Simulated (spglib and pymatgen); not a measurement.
TaAsO$_{5}$ in Pnma

Space group Pnma (No. 62); a = 11.6811 Å, b = 5.5199 Å, c = 6.8814 Å, α = 90.00°, β = 90.00°, γ = 90.00°

```
atom  site  symmetry       x       y       z
----  ----  --------  ------  ------  ------
Ta      4c       .m.  0.0588  0.2500  0.1609
As      4c       .m.  0.1541  0.7500  0.4723
O       4c       .m.  0.2045  0.2500  0.0172
O       8d         1  0.1226  0.0015  0.3483
O       4c       .m.  0.4136  0.2500  0.1878
O       4a        -1  0.0000  0.0000  0.0000
```

All O atoms are moved by 0.15 Å along [010], the rest is kept.

Give the symmetry of the changed crystal and its independent sites.

Orthorhombic, point group mm2 (order 4, from 8), Pearson symbol oP28. Geometry alone; nothing is said of energy. Sites in one of the equivalent settings:

Space group Pna2₁ (No. 33); a = 11.6811 Å, b = 6.8814 Å, c = 5.5199 Å, α = β = γ = 90.00°

| atom | site | symmetry | x | y | z |
|---|---|---|---|---|---|
| Ta | 4a | 1 | 0.4412 | 0.3391 | 0.2500 |
| As | 4a | 1 | 0.1541 | 0.5277 | 0.2500 |
| O | 4a | 1 | 0.2955 | 0.4828 | 0.2772 |
| O | 4a | 1 | 0.1226 | 0.6518 | 0.0257 |
| O | 4a | 1 | 0.3774 | 0.1518 | 0.0287 |
| O | 4a | 1 | 0.0864 | 0.3121 | 0.2772 |
| O | 4a | 1 | 0.0000 | 0.0000 | 0.0272 |

Coordinates from mp-1208608 of the Materials Project (computed, not measured). Worked out with spglib and pymatgen to 0.01 Å.
